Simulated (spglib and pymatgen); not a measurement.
Space group P2₁2₁2₁ (No. 19); a = 6.4480 Å, b = 6.7095 Å, c = 11.6450 Å, α = β = γ = 90.00°

```
atom  site  symmetry       x       y       z
----  ----  --------  ------  ------  ------
K       4a         1  0.3323  0.1482  0.2876
K       4a         1  0.9016  0.1068  0.0822
As      4a         1  0.0930  0.0648  0.5328
As      4a         1  0.1689  0.6791  0.1123
```

### Question
Do the factor-group analysis of the Γ-point phonons.

### Answer
Point group 222, 16 atoms in the primitive cell, 48 modes. Γ = 12A + 12B1 + 12B2 + 12B3. Acoustic: B1 + B2 + B3. IR active: 11B1 + 11B2 + 11B3. Raman active: 12A + 11B1 + 11B2 + 11B3. Silent: none. (Labels as in phonopy's character tables, standard setting.)

Coordinates from mp-713 of the Materials Project (computed, not measured). (spglib and pymatgen; tolerance 0.01 Å.)
